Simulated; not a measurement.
## Functionals side by side, with their cost (level): VCu₃Se₄ (P-43m, 8 atoms in the cell)

Cell: a = 5.5289 Å, b = 5.5289 Å, c = 5.5289 Å, α = 90.00°, β = 90.00°, γ = 90.00°.

Program: an electronic-structure code, default PAW files made with PBE; each row names its functional.

Base settings: basis.ecutwfc = 420 eV; kpoints.mp_grid.grid = 3 3 3; hamiltonian.xc = hse06; hamiltonian.pseudopotentials = {kind: paw} (the program's default PAW files); scf.occupations.method = fixed.

Differences are taken from HSE06, a reference of convenience: it is no measurement, and no ranking of the functionals follows.

Core times come from one kind of shared machine and are given to one figure; runs under 30 s give none.

The starting cell comes from a database of computed structures (which also holds hypothetical and non-ambient phases and stackings), without a prior relaxation at this level. Its lattice was rescaled by a random factor within 2.5 % of one. The program's pressure includes its estimate of the finite-basis (Pulay) stress. Another mesh or the band path of this cell gives a smaller gap, so this value is not converged in the mesh.

| level | gap on the mesh less reference (eV) | pressure less reference (GPa) | largest difference in the force on any atom (eV/Å) | core time / reference (rough) |
|---|---|---|---|---|
| PBEsol | -0.973 | -2.18 | 0.315 | – |
| PBE0 | 0.718 | -0.13 | 0.013 | 0.7 |
| HSE06 | 0.000 | 0.00 | 0.000 | 1 |

PBEsol ran in under 30 s, against roughly 200 s for HSE06.

Keys are those of the program.
